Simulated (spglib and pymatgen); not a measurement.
## RbCrI3: a form to analyse

RbCrI$_{3}$: monoclinic, a = 14.0413 Å, b = 8.1264 Å, c = 14.4209 Å, α = 90.00°, β = 96.05°, γ = 90.00°.

Give the spacings of the planes (123) and (0 3 -1) and the angle between them.

d(123) = 2.980 Å, d(0 3 -1) = 2.662 Å, angle between normals 53.1°; both lie in the zone [-11 1 3].

Give the spacings of the planes (-2 1 3) and (-2 3 1) and the angle between them.

d(-2 1 3) = 3.698 Å, d(-2 3 1) = 2.503 Å, angle between normals 45.0°; both lie in the zone [-2 -1 -1].

Compute d for (012) and (312) and their interplanar angle.

d(012) = 5.377 Å, d(312) = 3.389 Å, angle between normals 46.5°; both lie in the zone [0 2 -1].

Coordinates from mp-27442 of the Materials Project (computed, not measured). By spglib and pymatgen, symprec 0.01 Å.
